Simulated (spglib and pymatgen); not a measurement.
```cif
data_As2Nd2O2Ru2
_chemical_formula_sum 'Nd2 As2 Ru2 O2'
_space_group_name_H-M_alt 'P4/nmm :1'
_space_group_IT_number 129
_space_group_name_Hall 'P 4ab 2ab -1ab'
_cell_length_a 4.13459
_cell_length_b 4.13459
_cell_length_c 8.32531
_cell_angle_alpha 90.000
_cell_angle_beta 90.000
_cell_angle_gamma 90.000
loop_
_space_group_symop_operation_xyz
  'x, y, z'
  '-y+1/2, x+1/2, z'
  '-x, -y, z'
  'y+1/2, -x+1/2, z'
  'x+1/2, -y+1/2, -z'
  '-y, -x, -z'
  '-x+1/2, y+1/2, -z'
  'y, x, -z'
  '-x+1/2, -y+1/2, -z'
  'y, -x, -z'
  'x+1/2, y+1/2, -z'
  '-y, x, -z'
  '-x, y, z'
  'y+1/2, x+1/2, z'
  'x, -y, z'
  '-y+1/2, -x+1/2, z'
loop_
_atom_site_label
_atom_site_type_symbol
_atom_site_symmetry_multiplicity
_atom_site_Wyckoff_symbol
_atom_site_fract_x
_atom_site_fract_y
_atom_site_fract_z
_atom_site_occupancy
Nd1 Nd 2 c 0.50000 0.00000 0.36306 1
As1 As 2 c 0.00000 0.50000 0.15610 1
Ru1 Ru 2 a 0.00000 0.00000 0.00000 1
O1 O 2 b 0.50000 0.50000 0.50000 1
```

**Question.** Describe the stacking of atomic layers parallel to (110) and the surface mesh of an ideal cut.

**Answer.** Surface mesh 5.847 Å × 8.325 Å, angle 90.0°, area 48.68 Å². The stacking repeats (up to a lateral shift) every 2.924 Å. Layers (atoms within 0.1 Å grouped), per mesh:

```json
[
 {"layer": "1", "height (Å)": "0.00", "atoms": "As2 Nd2", "gap to next (Å)": "1.46"},
 {"layer": "2", "height (Å)": "1.46", "atoms": "O2 Ru2", "gap to next (Å)": "1.46"}
]
```

The structure is the DFT-relaxed one (GGA, GGA+U or r2SCAN) of Materials Project entry mp-1080453. Analysis: spglib and pymatgen, 0.01 Å.
